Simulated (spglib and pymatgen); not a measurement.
Simulated powder pattern, Cu Kα1, λ = 1.54056 Å (kinematic, ideal powder, no thermal factors, no anomalous dispersion; the 14 strongest lines at most, above 1 %, up to 2θ = 90°):

```csv
2θ (°),I/Imax (%)
15.15,36
17.51,35
24.85,41
29.23,15
30.56,50
35.44,100
39.79,15
43.77,17
46.58,8.6
50.99,62
60.62,15
63.62,20
74.99,9.0
85.77,26
```

Question: To which candidate does the pattern belong?
(A) K2Cu(ClF)2, Cmce (No. 64), a = 14.9375 Å, b = 6.3382 Å, c = 6.3373 Å, α = β = γ = 90.00°
(B) Cs2BrCl6F, Fm-3m (No. 225), a = b = c = 10.4526 Å, α = β = γ = 90.00°
(C) K2BrCl6F, Fm-3m (No. 225), a = b = c = 10.1239 Å, α = β = γ = 90.00°

Answer: C, K2BrCl6F, Fm-3m (No. 225), a = b = c = 10.1239 Å, α = β = γ = 90.00°

Other candidates: K2Cu(ClF)2, DFT-relaxed, Materials Project mp-1023132; Cs2BrCl6F, DFT-relaxed, Materials Project mp-989543.

Structure: Materials Project mp-989591, relaxed with DFT. Worked out with spglib and pymatgen to 0.01 Å.
